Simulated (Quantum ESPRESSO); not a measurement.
Output of a Quantum ESPRESSO run (abridged):

```
     G-vector sticks info
     --------------------
     sticks:   dense  smooth     PW     G-vecs:    dense   smooth      PW
     Sum        3559    3559    955               139559   139559   19579

     bravais-lattice index     =            2
     lattice parameter (alat)  =      17.4117  a.u.
     unit-cell volume          =    1319.6598 (a.u.)^3
     number of atoms/cell      =           10
     number of atomic types    =            4
     number of electrons       =        99.00
     number of Kohn-Sham states=           60
     kinetic-energy cutoff     =      85.0000  Ry
     charge density cutoff     =     340.0000  Ry
     scf convergence threshold =      1.0E-10
     mixing beta               =       0.5000
     number of iterations used =            8  plain     mixing
     Exchange-correlation= SLA  PW   NOGX NOGC
                           (   1   4   0   0   0   0   0)

     crystal axes: (cart. coord. in units of alat)
               a(1) = (  -0.500000   0.000000   0.500000 )
               a(2) = (   0.000000   0.500000   0.500000 )
               a(3) = (  -0.500000   0.500000   0.000000 )

     reciprocal axes: (cart. coord. in units 2 pi/alat)
               b(1) = ( -1.000000 -1.000000  1.000000 )
               b(2) = (  1.000000  1.000000  1.000000 )
               b(3) = ( -1.000000  1.000000 -1.000000 )

     ./Rb.upf
     Pseudo is Norm-conserving + core correction, Zval =  9.0
     Using radial grid of 2226 points,  6 beta functions with:

     ./Hg.upf
     Pseudo is Norm-conserving + core correction, Zval = 20.0
     Using radial grid of 1232 points,  7 beta functions with:

     ./Au.upf
     Pseudo is Norm-conserving + core correction, Zval = 19.0
     Using radial grid of 1324 points,  7 beta functions with:

     ./F.upf
     Pseudo is Norm-conserving + core correction, Zval =  7.0
     Using radial grid of  824 points,  5 beta functions with:

   [... lines left out ...]
         3        Hg     tau(   3) = (  0.5000000  0.5000000  0.5000000  )
         4        Au     tau(   4) = (  0.0000000  0.0000000  0.0000000  )
         5        F      tau(   5) = (  0.7526700  0.2473300  0.2473300  )
         6        F      tau(   6) = (  0.2473300  0.7526700  0.7526700  )
         7        F      tau(   7) = (  0.2473300  0.7526700  0.2473300  )
         8        F      tau(   8) = (  0.7526700  0.2473300  0.7526700  )
         9        F      tau(   9) = (  0.2473300  0.2473300  0.7526700  )
        10        F      tau(  10) = (  0.7526700  0.7526700  0.2473300  )

     number of k points=     4  Marzari-Vanderbilt smearing, width (Ry)=  0.0200
                       cart. coord. in units 2pi/alat
        k(    1) = (   0.0000000   0.0000000   0.0000000), wk =   0.0370370
        k(    2) = (  -0.3333333   0.3333333  -0.3333333), wk =   0.2962963
        k(    3) = (   0.0000000   0.6666667   0.0000000), wk =   0.2222222
        k(    4) = (   0.6666667  -0.0000000   0.6666667), wk =   0.4444444

     Dense  grid:   139559 G-vectors     FFT dimensions: (  75,  75,  75)

     Initial potential from superposition of free atoms

     starting charge      98.9597, renormalised to      99.0000
     Self-consistent Calculation

     iteration #  1     ecut=    85.00 Ry     beta= 0.50
     Davidson diagonalization with overlap

---- Real-time Memory Report at c_bands before calling an iterative solver
           313 MiB given to the printing process from OS
           296 MiB allocation reported by mallinfo(arena+hblkhd)
------------------
     ethr =  1.00E-02,  avg # of iterations =  5.9

     total energy              =   -1031.48254186 Ry
     estimated scf accuracy    <       1.58836507 Ry

     total magnetization       =     1.07 Bohr mag/cell
     absolute magnetization    =     1.14 Bohr mag/cell

     iteration #  2     ecut=    85.00 Ry     beta= 0.50
     Davidson diagonalization with overlap

---- Real-time Memory Report at c_bands before calling an iterative solver
           388 MiB given to the printing process from OS
           382 MiB allocation reported by mallinfo(arena+hblkhd)
------------------
     ethr =  1.60E-03,  avg # of iterations =  2.0

     total energy              =   -1031.90256920 Ry
   [... lines left out ...]
     absolute magnetization    =     0.53 Bohr mag/cell

     iteration # 14     ecut=    85.00 Ry     beta= 0.50
     Davidson diagonalization with overlap

---- Real-time Memory Report at c_bands before calling an iterative solver
           458 MiB given to the printing process from OS
           450 MiB allocation reported by mallinfo(arena+hblkhd)
------------------
     ethr =  2.76E-13,  avg # of iterations =  2.2

     Magnetic moment per site  (integrated on atomic sphere of radius R)
     atom   1 (R=0.146)  charge=  7.5658  magn= -0.0003
     atom   2 (R=0.146)  charge=  7.5658  magn= -0.0003
     atom   3 (R=0.104)  charge= 16.4331  magn=  0.0124
     atom   4 (R=0.102)  charge= 15.2682  magn=  0.2800
     atom   5 (R=0.102)  charge=  6.8480  magn=  0.0317
     atom   6 (R=0.102)  charge=  6.8480  magn=  0.0317
     atom   7 (R=0.102)  charge=  6.8480  magn=  0.0317
     atom   8 (R=0.102)  charge=  6.8480  magn=  0.0317
     atom   9 (R=0.102)  charge=  6.8480  magn=  0.0317
     atom  10 (R=0.102)  charge=  6.8480  magn=  0.0317
     End of self-consistent calculation

 ------ SPIN UP ------------

          k = 0.0000 0.0000 0.0000 ( 17477 PWs)   bands (ev):

  -109.0448-100.0263 -57.2554 -57.2554 -57.2554 -51.2725 -51.2725 -51.2725
   -20.5682 -20.5454 -17.0570 -16.8387 -16.8387 -16.8378 -16.8378 -16.8378
    -4.7685  -4.7685  -4.7685  -4.6313  -4.6313  -4.6313  -1.9940  -1.9940
    -1.9616  -0.9156  -0.9156  -0.9156   0.0697   0.0697   0.0697   0.8235
     0.8235   0.8235   0.9702   0.9702   1.5669   1.5669   1.5669   1.5980
     1.5980   1.5980   1.8994   1.8994   1.8994   2.9348   2.9348   2.9348
     4.5995   4.7062   4.7062   9.4566  10.3984  10.3984  10.3984  10.9033
    11.1838  11.1838  13.3328  13.7513

     occupation numbers
     1.0000   1.0000   1.0000   1.0000   1.0000   1.0000   1.0000   1.0000
     1.0000   1.0000   1.0000   1.0000   1.0000   1.0000   1.0000   1.0000
     1.0000   1.0000   1.0000   1.0000   1.0000   1.0000   1.0000   1.0000
     1.0000   1.0000   1.0000   1.0000   1.0000   1.0000   1.0000   1.0000
     1.0000   1.0000   1.0000   1.0000   1.0000   1.0000   1.0000   1.0000
     1.0000   1.0000   1.0000   1.0000   1.0000   1.0000   1.0000   1.0000
     0.2080   0.0736   0.0736   0.0000   0.0000   0.0000   0.0000   0.0000
     0.0000   0.0000   0.0000   0.0000

          k =-0.3333 0.3333-0.3333 ( 17412 PWs)   bands (ev):

  -109.0448-100.0263 -57.2554 -57.2554 -57.2554 -51.2725 -51.2725 -51.2725
   -20.5610 -20.5497 -17.0086 -16.8979 -16.8401 -16.8401 -16.8371 -16.8371
    -4.7179  -4.7179  -4.6740  -4.6491  -4.6491  -4.6125  -1.8049  -1.8049
    -1.5548  -0.9407  -0.8929  -0.8929  -0.6140  -0.6140  -0.5433   0.5273
     0.6289   0.6289   1.4062   1.4062   1.4923   1.6473   1.6637   1.6637
     1.7346   1.7346   1.8144   2.1294   2.1294   2.8562   2.9040   2.9040
     4.2421   4.2421   5.7691   8.1224  10.9895  11.1157  11.1157  11.5028
    11.6013  11.6013  13.1625  13.2152

     occupation numbers
     1.0000   1.0000   1.0000   1.0000   1.0000   1.0000   1.0000   1.0000
     1.0000   1.0000   1.0000   1.0000   1.0000   1.0000   1.0000   1.0000
   [... lines left out ...]
     the Fermi energy is     4.5101 ev
!    total energy              =   -1032.11318823 Ry
   [... lines left out ...]

     total magnetization       =     0.50 Bohr mag/cell
     absolute magnetization    =     0.53 Bohr mag/cell

     convergence has been achieved in  14 iterations

     Forces acting on atoms (cartesian axes, Ry/au):

     atom    1 type  1   force =    -0.00000000   -0.00000000   -0.00000000
     atom    2 type  1   force =     0.00000000    0.00000000   -0.00000000
     atom    3 type  2   force =     0.00000000    0.00000000    0.00000000
     atom    4 type  3   force =     0.00000000    0.00000000    0.00000000
     atom    5 type  4   force =     0.00000000   -0.00257663    0.00000000
     atom    6 type  4   force =     0.00000000    0.00257663    0.00000000
     atom    7 type  4   force =     0.00257663   -0.00000000    0.00000000
     atom    8 type  4   force =    -0.00257663    0.00000000    0.00000000
     atom    9 type  4   force =     0.00000000    0.00000000   -0.00257663
     atom   10 type  4   force =     0.00000000    0.00000000    0.00257663

     Total force =     0.006311     Total SCF correction =     0.000001

          total   stress  (Ry/bohr**3)                   (kbar)     P=      -72.72
  -0.00049433   0.00000000   0.00000000          -72.72        0.00        0.00
   0.00000000  -0.00049433  -0.00000000            0.00      -72.72       -0.00
   0.00000000  -0.00000000  -0.00049433            0.00       -0.00      -72.72

   JOB DONE.
```

### Question
Reconstruct the input of this run.

### Answer
Other spellings and defaults could give the same log, and not every line can be read from it. The input that was run (DFT, LDA (PW92), plane waves, PseudoDojo standard norm-conserving (LDA) pseudopotentials):

```fortran
&control
   calculation = 'scf'
   prefix = 'Rb2HgAuF6'
   outdir = './tmp/'
   pseudo_dir = './'
   verbosity = 'high'
   tprnfor = .true.
   tstress = .true.
/
&system
   ibrav = 2
   celldm(1) = 17.411679510
   nat = 10
   ntyp = 4
   ecutwfc = 85
   occupations = 'smearing'
   smearing = 'cold'
   degauss = 0.019992
   nspin = 2
   starting_magnetization(3) = 0.053
/
&electrons
   conv_thr = 1.0d-10
   mixing_beta = 0.5
/
ATOMIC_SPECIES
Rb    85.4678  Rb.upf
Hg   200.5920  Hg.upf
Au   196.9666  Au.upf
F     18.9984  F.upf
ATOMIC_POSITIONS angstrom
Rb   -6.910398000    6.910398000    6.910398000
Rb   -2.303466000    2.303466000    2.303466000
Hg   -4.606932000    4.606932000    4.606932000
Au    0.000000000    0.000000000    0.000000000
F    -4.606932000    2.278864983    4.606932000
F    -4.606932000    6.934999017    4.606932000
F    -2.278864983    4.606932000    4.606932000
F    -6.934999017    4.606932000    4.606932000
F    -4.606932000    4.606932000    2.278864983
F    -4.606932000    4.606932000    6.934999017
K_POINTS automatic
3 3 3  0 0 0
```

The starting cell comes from a database of computed structures (which also holds hypothetical and non-ambient phases and stackings), without a prior relaxation at this level. Its lattice was rescaled by a random factor within 2.5 % of one. The magnetic order is the one reached from the typed start; others were not searched systematically. With a pressure of about -7 GPa the cell is away from its equilibrium volume at this level.
